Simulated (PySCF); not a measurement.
Gas-phase reaction: 3 H3SiGeH3 + GeF3 + H ⇌ 4 GeH4 + 3 SiHF

Energies from PySCF, thermal terms from the rigid-rotor harmonic-oscillator model, ideal gas at 1 bar. † marks an energy on the PBE0/def2-TZVP geometry and frequencies. Open shells (unrestricted): GeF3 (multiplicity 2), H (multiplicity 2); the rest are closed-shell singlets. B3LYP is the form with VWN-RPA correlation. Ge: all electrons, no relativistic terms. GeF3, SiHF: computed as isolated molecules; such fragments, hydroxides, amides, oligomers or adducts are transient or little studied in the gas.

r2SCAN/def2-TZVP† gives ΔH°(298 K) = 155 kJ.

Problem. What do PBE0/def2-QZVP†, B3LYP/def2-TZVP†, PBE/def2-TZVP† give?

Solution. PBE0/def2-QZVP†: 121 kJ; B3LYP/def2-TZVP†: 37 kJ; PBE/def2-TZVP†: 114 kJ. For scale, ΔH°(298 K) is 155 kJ at this level, 49 kJ at ωB97M-V/def2-TZVP†, and runs from 17 to 156 kJ over the 20 levels computed.
